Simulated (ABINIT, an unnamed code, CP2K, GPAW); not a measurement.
**One structure in several programs: YSI (P1, 3 atoms in the cell)**

Band-structure calculation.

```xyz
3
Lattice="4.5437 0.0000 0.0000 -2.2719 3.9350 0.0000 0.0000 0.0000 5.1426" Properties=species:S:1:pos:R:3 pbc="T T T"
Y      0.0035     0.0316     0.0563
S      0.0098     2.6304    -0.0012
I      2.2585     1.2730     2.5162
```

Shared settings, as the unnamed code writes them: kpoints.mp_grid.grid = 4 4 4; scf.occupations.method = fermi_dirac; scf.occupations.width = 0.02 eV. Potentials and cutoffs stand in the table.

```tsv
code	model	gap along the path (eV)	smallest direct gap (eV)	cutoff
CP2K	PBEsol, GPW, DZVP-MOLOPT-SR-GTH basis, GTH-PBE potentials (GTH_POTENTIALS)	0.91	1.19	grid 500 Ry
GPAW	PBEsol, GPAW PAW datasets PBEsol (made by gpaw-setup)	1.00	1.22	550 eV
ABINIT	PBEsol, norm-conserving pseudopotentials (PseudoDojo nc-sr-04 PBEsol standard)	1.00	1.22	980 eV
unnamed code	PBEsol, PAW files made with PBE	0.99	1.22	default
```

On the unnamed code's run: spin-orbit coupling is off.

The spread over the programs that give each value: gap along the path within 0.09 eV; smallest direct gap within 0.03 eV.

CP2K uses small atom-centred bases, whose incompleteness enters pressures, forces and empty levels differently from a plane-wave cutoff.

The starting cell comes from a database of computed structures (which also holds hypothetical and non-ambient phases and stackings), without a prior relaxation at this level. Its atoms were displaced at random from the sites of space group no. 187.

Left out of this page: Quantum ESPRESSO (not drawn, or without a comparable value).

Keys are those of the unnamed code.
